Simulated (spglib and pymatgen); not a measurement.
A powder of SmSnPt is hexagonal.

Simulated powder pattern, Cu Kα1, λ = 1.54056 Å (kinematic, ideal powder, no thermal factors, no anomalous dispersion; the 18 strongest lines at most, above 1 %, up to 2θ = 90°):

```tsv
2θ (°)	I/Imax (%)
23.53	16
25.69	11
32.25	76
35.11	100
36.30	31
41.37	45
42.71	41
44.30	28
48.14	8.7
50.24	7.9
55.36	9.7
58.56	15
62.22	27
65.31	10
66.29	33
75.56	11
76.36	10
82.33	11
```

Problem. Index the lines and give the lattice centring and cell parameters.

Solution. Centring P, a = b = 7.554 Å, c = 4.086 Å, α = β = 90.00°, γ = 120.00°. Lines: 23.53° (1 1 -2 0), 25.69° (1 0 -1 1), 32.25° (1 1 -2 1), 35.11° (2 0 -2 1), 36.30° (2 1 -3 0), 41.37° (3 0 -3 0), 42.71° (2 1 -3 1), 44.30° (0002), 48.14° (2 2 -4 0), 50.24° (3 1 -4 0), 55.36° (3 1 -4 1), 58.56° (2 1 -3 2), 62.22° (3 0 -3 2), 65.31° (4 1 -5 0), 66.29° (3 2 -5 1), 75.56° (2 0 -2 3), 76.36° (5 0 -5 1), 82.33° (4 1 -5 2). The structure behind the pattern has space group P-62m (No. 189); the lines alone need not fix it.

Coordinates from mp-21007 of the Materials Project (computed, not measured). By spglib and pymatgen, symprec 0.01 Å.
